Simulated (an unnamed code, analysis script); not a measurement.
# Stoner picture of TiBr2

Aim: the energy of TiBr2 as its total moment is fixed at a series of values, and its answer to a field.

Program: the unnamed code. Level of theory: r²SCAN with U = 3 eV on Ti d, PAW (JTH files). Results are calculated unless marked as measured.

The database entry behind the starting cell has ideal inner coordinates that were not refined, so it need not match the best structure at ambient conditions.

## Step 1: Starting point

Symmetry: P-3m1, No. 164, trigonal system. The conventional cell has a = 3.629 Å, b = 3.629 Å, c = 6.492 Å, α = 90.00°, β = 90.00°, γ = 120.00°. Nearest to Ti lie 6 Br at 2.65 Å. Nearest to Br lie 3 Ti at 2.65 Å. Farther neighbours and most contacts between anions are not listed.

## Step 2: The collinear state

The work starts on two spin channels, which tell the size of the moments.

input.yaml reads:

```yaml
crystal:
  lattice:
    - [3.629, 0.0, 0.0]
    - [-1.8145, 3.1428061903, 0.0]
    - [0.0, 0.0, 6.492]
  atoms:
    - { symbol: Ti, position: [0.0, 0.0, 0.0], spin: 1.0 }
    - { symbol: Br, position: [0.3333333333, 0.6666666667, 0.25] }
    - { symbol: Br, position: [0.6666666667, 0.3333333333, 0.75] }
magnetization:
  spin_polarized: true
kpoints:
  mp_grid: { grid: [6, 6, 3] }
hamiltonian:
  xc: r2scan
  pseudopotentials: { kind: paw, source: jth }
  hubbard: { sites: [{ species: Ti, l: d, u_eff: 3.0 }] }
scf:
  occupations: { method: fermi_dirac, width: 0.05 }
  max_iter: 120
  convergence: { dr2_threshold: 1.0e-08 }
```

Command:

```
$ dft run input.yaml --threads 1 --pin off --max-ram 2048MiB --backend cpu --events-out ev --progress --plain --runs-dir out
```

Numbers of over 12 decimals in the logs are rounded to 6 here.

Output:

```text
Warning: <dir> the checks of this Ti dataset prove no rule for summing its radial tables, as where they were carried onto another mesh than they were made on, and Gregory's rule is taken, under which a leading mesh point left out moves its sums only by what lay on the interval it spanned. That does not make them correct, and they differ from Quantum ESPRESSO's on this file; a re-export a fraction of a mesh step off can move them. hamiltonian.pseudopotentials.radial_quadrature: simpson_from_first_knot sums it by `pw.x`'s rule; on a PAW file no value gives `pw.x`'s numbers. What more to know: hamiltonian.pseudopotentials.radial_quadrature, in the input reference
Warning: <dir> the checks of this Br dataset prove no rule for summing its radial tables, as where they were carried onto another mesh than they were made on, and Gregory's rule is taken, under which a leading mesh point left out moves its sums only by what lay on the interval it spanned. That does not make them correct, and they differ from Quantum ESPRESSO's on this file; a re-export a fraction of a mesh step off can move them. hamiltonian.pseudopotentials.radial_quadrature: simpson_from_first_knot sums it by `pw.x`'s rule; on a PAW file no value gives `pw.x`'s numbers. What more to know: hamiltonian.pseudopotentials.radial_quadrature, in the input reference
Ti: projections on atomic orbitals take those of the free atom [Ne] 3s2 3p6 3d2 4s2, of charge +0.00 (hamiltonian.pseudopotentials.projection_atoms); the dataset's partial waves leave at most 1.9e-4 of an orbital's norm unspanned inside its sphere
Br: projections on atomic orbitals take those of the free atom [Ar 3d10] 4s2 4p5, of charge +0.00 (hamiltonian.pseudopotentials.projection_atoms); the dataset's partial waves leave at most 8.1e-8 of an orbital's norm unspanned inside its sphere
Engine: dft, aarch64-unknown-linux-gnu
Pseudopotentials: kind: paw
Pseudopotential: Ti, paw, valence charge 12, recommended cutoff 1230 eV (normal), Ti.paw
Pseudopotential: Br, paw, valence charge 7, recommended cutoff 300 eV (normal), Br.paw
Functional definition: r2SCAN
  parameter k0 = 0.174
  parameter k1 = 0.065
  parameter a1 = 4.9479
  exchange = r2scan_x(k0 = k0, k1 = k1, a1 = a1)
  correlation = r2scan_c
Crystal: 3 atoms, lattice volume = 74.043 Å³
Basis set: ecut = 1230 eV, 7279 PW (Γ), exchange–correlation on 216×216×384 points (64 copies of the dense FFT grid, shifted against one another)
Bands: 18, of which v1, the nominal top of the filled ones, is band 13 counted from 1 (12 counted from 0)
Symmetry: 12 space group operations
Space group: P-3m1 (ITA 164), of the structure as read, at distance tolerance 4.2e-5 Å
Magnetic group: BNS 164.85 (UNI 1315), of the structure as read, at distance tolerance 4.2e-5 Å
k-points: 17 of 108
Non-local potential: Ti, projectors of the file, l = 0: 2, l = 1: 2, l = 2: 2
Non-local potential: Br, projectors of the file, l = 0: 2, l = 1: 2
PAW form: soft (Blöchl's): semilocal exchange-correlation on the pseudo side does not see the compensation charge
PAW frozen core: Ti, regenerated for the run's functional (the file was generated under x = pbe(κ = 0.804, μ = 0.219515), c = pbe(β = 0.066725))
PAW frozen core: Br, regenerated for the run's functional (the file was generated under x = pbe(κ = 0.804, μ = 0.219515), c = pbe(β = 0.066725))
PAW one-centre angular grid: Ti, 590 points (default); XC on 160 Gauss nodes
PAW one-centre angular grid: Br, 302 points (default); XC on 160 Gauss nodes
Initial density: superposition of atomic densities (chi_scale 0.1, normalization cell, long waves kept (reshape's long-wave potential 0.16 eV rms))
Starting moments: Σ|m| = 1 μB on 1 of 3 sites
Initial wavefunctions: pseudopotential atomic-orbital guess
Functional: x = r2scan, c = r2scan; τ floored in thin density (d = 2e-4 eV/Å³)
SCF iter   1: F=—  HF=-8086.521381 eV  |F-HF|=—  |Δ(HF+E_count)|=         —  Δρ=4.43e-2 (↑4.43e-2 ↓1.98e-2)  dr2=6.28e0  dr2_τ=3.82e-2  dr2_m=4.08e-1  M=1.987 μB ∫|m|=2.072 μB  β_m=1.00  ethr=3.10e-3  ⟨swp⟩=10.2  Hψ=4759  notcnv=0
preconditioner: auto → Kerker (q_TF=auto, 2.292 Å⁻¹)  [metal: Δε(μ)=0.040 eV  Ē_g=8.915 eV  σ=0.050 eV  W_gap=0.19  n_scr=22 (ndim 8)  ℏωp=18.3 eV  f_vac=0.012  D(μ)=3.56/eV (n_scr^D=36)]
spin=Collinear: Kerker preconditioning applied to the charge; magnetization (m = ρ↑ − ρ↓) channel mixes plain (no charge-response kernel on spin).
SCF iter   2: F=—  HF=-8086.655326 eV  |F-HF|=—  |Δ(HF+E_count)|=   1.34e-1  Δρ=2.13e-2 (↑2.13e-2 ↓1.41e-2)  dr2=3.13e0  dr2_τ=3.67e-3  dr2_m=3.04e-2  M=2.000 μB ∫|m|=2.126 μB  β_m=1.00  ethr=3.10e-3  ⟨swp⟩=3.0  Hψ=1523  notcnv=0  defer=8  κ⁻¹=1.0e0(r=1)
SCF iter   3: F=—  HF=-8086.598109 eV  |F-HF|=—  |Δ(HF+E_count)|=   5.72e-2  Δρ=1.31e-2 (↑1.31e-2 ↓5.86e-3)  dr2=7.19e-1  dr2_τ=2.74e-3  dr2_m=1.69e-2  M=2.000 μB ∫|m|=2.098 μB  β_m=0.30  ethr=3.10e-3  ⟨swp⟩=3.2  Hψ=1197  notcnv=0  defer=9  κ⁻¹=2.3e-2(r=2)
SCF iter   4: F=—  HF=-8086.815564 eV  |F-HF|=—  |Δ(HF+E_count)|=   2.17e-1  Δρ=8.82e-3 (↑8.82e-3 ↓6.04e-3)  dr2=1.27e-1  dr2_τ=1.32e-3  dr2_m=1.80e-2  M=2.000 μB ∫|m|=2.085 μB  β_m=1.00  ethr=2.77e-3  ⟨swp⟩=2.9  Hψ=1172  notcnv=0  defer=11  κ⁻¹=2.2e-3(r=3)
[...]
spin-set hold released at iteration 7 (site moments contracting): the magnetisation degrees of freedom join the quasi-Newton model from the next iteration; the mixer history was flushed
SCF iter   8: F=—  HF=-8087.360500 eV  |F-HF|=—  |Δ(HF+E_count)|=   4.67e-2  Δρ=9.66e-4 (↑9.66e-4 ↓6.89e-4)  dr2=1.65e-3  dr2_τ=1.28e-5  dr2_m=3.78e-5  M=2.000 μB ∫|m|=2.061 μB  β_m=1.20  ethr=8.03e-6  ⟨swp⟩=2.1  Hψ=1139  notcnv=0  defer=17  κ⁻¹=1.0e0(r=1)
SCF iter   9: F=—  HF=-8087.416181 eV  |F-HF|=—  |Δ(HF+E_count)|=   5.57e-2  Δρ=8.20e-4 (↑8.20e-4 ↓8.02e-4)  dr2=1.68e-3  dr2_τ=7.30e-6  dr2_m=3.65e-6  M=2.000 μB ∫|m|=2.049 μB  β_m=1.20  ethr=6.34e-6  ⟨swp⟩=2.6  Hψ=1253  notcnv=0  defer=17  κ⁻¹=1.5e-3(r=2)
[...]
SCF 1 converged in 19 iterations: F = -8087.418822 eV  dr2 = 4.58e-9
  greatest PAW one-centre occupation: 0.998 electrons in one spin orbital (limit 2), on the Ti atom at site 0 (counted from 0), in its partial waves of l = 0
Symmetry: 4 space group operations
k-points: 34 of 108
Initial density: read from a saved state, or passed on in memory by an earlier SCF of this step, an earlier step, the calling program or the single point that the run made first
Starting moments: Σ|m| = 1 μB on 1 of 3 sites; this step starts from the density that it was given
Initial wavefunctions: those read from a saved state, or passed on in memory by an earlier step or the calling program
iter 1 solved again at ethr=1.76e-11 eV; its pass at ethr=3.85e-6 eV (dr2=4.57e-9 eV) is discarded
SCF iter   1: F=-8087.418822 eV  HF=-8087.418822 eV  |F-HF|=5.32e-9  |Δ(HF+E_count)|=         —  Δρ=1.47e-6 (↑1.47e-6 ↓1.38e-6)  dr2=4.49e-9  dr2_τ=4.90e-11  dr2_m=7.55e-11  M=2.000 μB ∫|m|=2.049 μB  ethr=1.76e-11  ⟨swp⟩=1.0  Hψ=7815  notcnv=0
preconditioner: auto → Resta (q_TF=auto, 2.292 Å⁻¹)  ε∞=3.8  [insulator: Δε(μ)=2.350 eV  Ē_g=10.907 eV  σ=0.050 eV  W_gap=1.00  n_scr=22 (ndim 8)  ℏωp=18.3 eV  f_vac=0.031  D(μ)=0.00/eV (n_scr^D=0)  ε∞_Penn≈3.8]
spin=Collinear: Resta preconditioning applied to the charge; magnetization (m = ρ↑ − ρ↓) channel mixes plain (no charge-response kernel on spin).
SCF iter   2: F=-8087.418821 eV  HF=-8087.418822 eV  |F-HF|=1.38e-6  |Δ(HF+E_count)|=   3.15e-7  Δρ=2.39e-5 (↑2.39e-5 ↓1.16e-5)  dr2=1.75e-6  dr2_τ=6.32e-9  dr2_m=4.45e-8  M=2.000 μB ∫|m|=2.049 μB  ethr=3.85e-6  ⟨swp⟩=1.0  Hψ=5909  notcnv=0
SCF iter   3: F=-8087.418822 eV  HF=-8087.418822 eV  |F-HF|=1.74e-9  |Δ(HF+E_count)|=   3.46e-7  Δρ=3.62e-6 (↑3.62e-6 ↓1.95e-6)  dr2=1.49e-8  dr2_τ=1.43e-10  dr2_m=2.58e-9  M=2.000 μB ∫|m|=2.049 μB  ethr=7.72e-9  ⟨swp⟩=1.0  Hψ=2720  notcnv=0
SCF iter   4: F=-8087.418822 eV  HF=-8087.418822 eV  |F-HF|=3.73e-11  |Δ(HF+E_count)|=   2.66e-8  Δρ=2.29e-7 (↑2.29e-7 ↓1.79e-7)  dr2=1.29e-10  dr2_τ=1.44e-12  dr2_m=4.56e-12  M=2.000 μB ∫|m|=2.049 μB  ethr=3.85e-11  ⟨swp⟩=1.0  Hψ=2720  notcnv=0
an SCF along what the orbitals of the run's state read of its open shells (or to have them read: on a GPU, or by another smearing), with 8 of the crystal's symmetry operations given up (34 k-points in place of 17), reached no lower state that the run goes on to. This is no proof of a minimum
Symmetry: 6 space group operations
k-points: 22 of 108
iter 1 solved again at ethr=1.76e-11 eV; its pass at ethr=3.85e-6 eV (dr2=4.57e-9 eV) is discarded
SCF iter   1: F=-8087.418822 eV  HF=-8087.418822 eV  |F-HF|=5.32e-9  |Δ(HF+E_count)|=         —  Δρ=1.47e-6 (↑1.47e-6 ↓1.38e-6)  dr2=4.49e-9  dr2_τ=4.90e-11  dr2_m=7.51e-11  M=2.000 μB ∫|m|=2.049 μB  ethr=1.76e-11  ⟨swp⟩=1.0  Hψ=5067  notcnv=0
spin=Collinear: Resta preconditioning applied to the charge; magnetization (m = ρ↑ − ρ↓) channel mixes plain (no charge-response kernel on spin).
SCF iter   2: F=-8087.418802 eV  HF=-8087.418830 eV  |F-HF|=2.84e-5  |Δ(HF+E_count)|=   8.15e-6  Δρ=6.49e-5 (↑6.49e-5 ↓4.45e-5)  dr2=3.10e-5  dr2_τ=9.02e-8  dr2_m=1.42e-7  M=2.000 μB ∫|m|=2.049 μB  ethr=3.85e-6  ⟨swp⟩=1.0  Hψ=3831  notcnv=0
SCF iter   3: F=-8087.418822 eV  HF=-8087.418822 eV  |F-HF|=2.59e-9  |Δ(HF+E_count)|=   8.18e-6  Δρ=3.15e-6 (↑3.15e-6 ↓1.84e-6)  dr2=9.86e-9  dr2_τ=1.38e-10  dr2_m=7.51e-10  M=2.000 μB ∫|m|=2.049 μB  ethr=3.85e-11  ⟨swp⟩=2.0  Hψ=2328  notcnv=0
SCF iter   4: F=-8087.418822 eV  HF=-8087.418822 eV  |F-HF|=1.00e-11  |Δ(HF+E_count)|=   2.77e-8  Δρ=1.07e-7 (↑8.04e-8 ↓1.07e-7)  dr2=1.00e-11  dr2_τ=4.28e-13  dr2_m=1.48e-12  M=2.000 μB ∫|m|=2.049 μB  ethr=3.85e-11  ⟨swp⟩=1.5  Hψ=1781  notcnv=0
an SCF along what the orbitals of the run's state read of its open shells (or to have them read: on a GPU, or by another smearing), with 6 of the crystal's symmetry operations given up (22 k-points in place of 17), reached no lower state that the run goes on to. This is no proof of a minimum
this state was not tested for a lower state beside it, because the mixer in use, unlike msr1, does not test its closes by its own steps (another_mixer; see scf.mixing.algorithm and scf.lower_state_search)
SCF converged after 19 iterations
Magnetization: 2.0000 μB (14.0000 up, 12.0000 down)
Absolute magnetization: 2.0483 μB (∫|ρ↑−ρ↓|, with the PAW one-centre terms)
Spin contamination: 0.0054 ħ² per cell (⟨S²⟩ above its minimum at these occupations)
Per-site moments (μB) at R_I (Å): [(1.616257, 1.093242), (0.00503434, 1.093242), (0.00503434, 1.093242)]
Free energy (F): -8087.418822 eV
Harris-Foulkes:  -8087.418822 eV  (|F-HF|=5.52e-9)
Internal energy: -8087.418822 eV  (E = F + TS)
E sigma→0 (E₀):  -8087.418822 eV
Fermi energy:    7.771139 eV
--- Per-component energies (eV) ---
  E_band       = -257.191555
  E_kinetic    = 478.886606
  E_local      = -1802.076303  (includes V_loc(G=0)·N_el)
  E_nonlocal   = 132.336050
  E_hartree    = 719.523534
  E_xc         = -395.916714
  E_vxc        = -370.471386  (∫ρ·V_xc dr)
  E_hubbard    = 1.001894  (on-site DFT+U / exact-exchange correction)
  E_vhub       = -2.029965  (the Hubbard potential's part of the band-sum identity)
  E_paw        = -5772.534110  (= ΣΔE_a)
  E_vpaw       = -150.997728  (= ΣTr[D̂ρ^β])
  E_aug_tail   = 0.000001  (compensation charges beyond the density's cutoff)
  E_vtau       = 18.111323  (kinetic-family band-sum trace: ∫τ·v_τ [+ j·A + Jᵃ·Aᵃ] dr)
  E_ewald      = -1448.071637
  E_core_change = -0.568144  (= ΣΔE_core)
  E_smearing   = -0.000000  (= −TS)
  E_closure    = -0.000000  (closes the sum)
  Σ components = -8087.418822   (vs F -8087.418822, Δ=0.00e0)
Occupation matrices written to <dir>
```

Elapsed: 14 min, on 1 thread of Arm Neoverse N1, shared host; peak memory 2 GiB.

Reading the cycles: dr2 is the Hartree energy of the density residual (eV), the measure of convergence; HF is the Harris–Foulkes estimate of the energy, which meets the free energy F at convergence.

Spin moment in the atom's sphere by atom:

```
atom  spin moment in the atom's sphere (μB)
 Ti1                                   1.62
 Br2                                   0.01
 Br3                                   0.01
```

Tables count atoms from 1; parts of the log count from 0.

The run ends ferromagnetic, with a net moment of 2 μB a cell. With one Ti atom carrying the moment, parallel order of its images is forced by the cell, not found.

## Step 3: Without spin

The state without spin is the zero of E(M).

input.yaml, the sections that differ from step 2:

```yaml
crystal:
  lattice:
    - [3.629, 0.0, 0.0]
    - [-1.8145, 3.1428061903, 0.0]
    - [0.0, 0.0, 6.492]
  atoms:
    - { symbol: Ti, position: [0.0, 0.0, 0.0] }
    - { symbol: Br, position: [0.3333333333, 0.6666666667, 0.25] }
    - { symbol: Br, position: [0.6666666667, 0.3333333333, 0.75] }
basis:
  ecutwfc: 1230.0
output:
  eigenvalues: true
# kpoints, hamiltonian, scf: as in step 2
# magnetization: removed
```

Output:

```text
[...]
Crystal: 3 atoms, lattice volume = 74.043 Å³
Basis set: ecut = 1230 eV, 7279 PW (Γ), exchange–correlation on 216×216×384 points (64 copies of the dense FFT grid, shifted against one another)
Bands: 17, of which v1, the nominal top of the filled ones, is band 13 counted from 1 (12 counted from 0)
Symmetry: 12 space group operations
[...]
k-points: 17 of 108
[...]
SCF iter   1: F=—  HF=-8085.833924 eV  |F-HF|=—  |Δ(HF+E_count)|=         —  Δρ=3.82e-2  dr2=4.05e0  dr2_τ=2.51e-2  ethr=3.10e-3  ⟨swp⟩=9.7  Hψ=2208  notcnv=0
[...]
SCF iter  12: F=-8085.411478 eV  HF=-8085.411478 eV  |F-HF|=3.24e-8  |Δ(HF+E_count)|=   1.44e-7  Δρ=8.44e-6  dr2=9.78e-9  dr2_τ=5.73e-9  ethr=3.85e-11  ⟨swp⟩=1.4  Hψ=878  notcnv=0
SCF 1 converged in 12 iterations: F = -8085.411478 eV  dr2 = 9.78e-9
[...]
SCF converged after 12 iterations
Free energy (F): -8085.411478 eV
[...]
Internal energy: -8085.390564 eV  (E = F + TS)
E sigma→0 (E₀):  -8085.401021 eV
Entropy (-TS):   -0.020914 eV (-6.971 meV/atom)
Fermi energy:    7.961459 eV
[...]
--- Band table (eV; the first three rows and the last of 17) ---
  k-point 0: bands = [... 9 lower, 4.0407, 4.6148, 4.6148, 7.6775, 7.6775, 8.8183, 10.2538, 10.2538]
  k-point 1: bands = [... 9 lower, 3.7007, 4.5459, 4.5459, 7.6715, 7.6715, 9.0208, 10.3351, 10.3351]
  k-point 2: bands = [... 9 lower, 3.5819, 3.9822, 4.2542, 7.6369, 8.0131, 8.9847, 10.2347, 10.2898]
  k-point 16: bands = [... 9 lower, 2.3540, 3.0545, 3.0545, 8.2893, 8.2893, 9.6178, 10.6220, 10.6220]
Occupation matrices written to <dir>
```

Wall time 50 s (1 thread); peak memory 1.3 GiB.

The free collinear run lies 2007 meV below it.

(Continued in part 2 of 2.)

[Logs and program files are shortened in this print: banners, set-up blocks, solver, clock and traceback lines can be left out without a mark of their own.]

[Logs are printed without paths, hosts, clocks, repeated set-up lines and the standing remarks that a program may print on its own settings, such as how far it seeks lower states.]

[Hosts, paths, dates, database ids (printed as entryN), source tags and the programs' standing remarks are cut or masked in the printed files.]
